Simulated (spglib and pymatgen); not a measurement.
The cell below is in an arbitrary setting: basis, origin, orientation and order of atoms are not standard.

```xyz
24
Lattice="0.0000 12.7907 -13.5698 3.7824 0.0000 0.0000 3.7824 -12.7907 0.0000" Properties=species:S:1:pos:R:3 pbc="T T T"
Rh     3.3443     4.2862    -9.9735
Rh     5.2355     0.5871   -10.0685
Rh     3.3443    -5.7110    -3.2836
Rh     5.2355    -9.4101    -3.1886
Ta     5.2355    -3.2399    -3.1303
Ta     3.3443    -1.8841    -9.9152
Ta     3.3443     0.8710    -3.2931
Ta     1.4531     6.7957   -10.0780
Te     5.2355     2.9981   -11.3237
Te     3.3443    -1.7114    -4.6379
Te     1.4531     9.3781   -11.4228
Te     3.3443     1.8790    -8.7237
Te     7.1267    -0.1113   -11.9153
Te     5.2355    -5.0127    -5.1305
Te     7.1267   -10.1008    -1.3377
Te     1.4531    -0.6408    -1.7462
Te     5.2355    -7.0029    -1.9388
Te     3.3443     6.0807   -11.9981
Te     7.1267    -8.1221    -4.5388
Te     3.3443    -3.9587    -1.2156
Te     7.1267    -4.4831    -8.5310
Te     1.4531     1.5860    -5.2132
Te     5.2355    -1.1652    -8.0005
Te     1.4531     4.9769    -8.1226
```

**Question.** Find the space group, the conventional cell and the occupied Wyckoff positions.

**Answer.** Orthorhombic, point group mm2, Pearson symbol oP24; the primitive cell holds 24 atoms. Sites, in one of the equivalent choices of origin:

Space group Pmn2₁ (No. 31); a = 3.7824 Å, b = 12.7907 Å, c = 13.5698 Å, α = 90.00°, β = 90.00°, γ = 90.00°

```json
[
 {"atom": "Ta", "site": "2a", "symmetry": "m..", "x": "0.0000", "y": "0.0530", "z": "0.0037"},
 {"atom": "Ta", "site": "2a", "symmetry": "m..", "x": "0.0000", "y": "0.2684", "z": "0.4917"},
 {"atom": "Te", "site": "2a", "symmetry": "m..", "x": "0.0000", "y": "0.0665", "z": "0.3926"},
 {"atom": "Te", "site": "2a", "symmetry": "m..", "x": "0.0000", "y": "0.1916", "z": "0.8563"},
 {"atom": "Te", "site": "2a", "symmetry": "m..", "x": "0.0000", "y": "0.3472", "z": "0.0915"},
 {"atom": "Te", "site": "2a", "symmetry": "m..", "x": "0.0000", "y": "0.4106", "z": "0.6358"},
 {"atom": "Te", "site": "2a", "symmetry": "m..", "x": "0.0000", "y": "0.5653", "z": "0.3999"},
 {"atom": "Te", "site": "2a", "symmetry": "m..", "x": "0.5000", "y": "0.3243", "z": "0.3502"},
 {"atom": "Te", "site": "2a", "symmetry": "m..", "x": "0.0000", "y": "0.8498", "z": "0.1057"},
 {"atom": "Te", "site": "2a", "symmetry": "m..", "x": "0.5000", "y": "0.1092", "z": "0.1448"},
 {"atom": "Rh", "site": "2a", "symmetry": "m..", "x": "0.5000", "y": "0.4646", "z": "0.4994"},
 {"atom": "Rh", "site": "2a", "symmetry": "m..", "x": "0.0000", "y": "0.7538", "z": "0.4924"}
]
```

Structure: Materials Project mp-1190788, relaxed with DFT. Analysis: spglib and pymatgen, 0.01 Å.
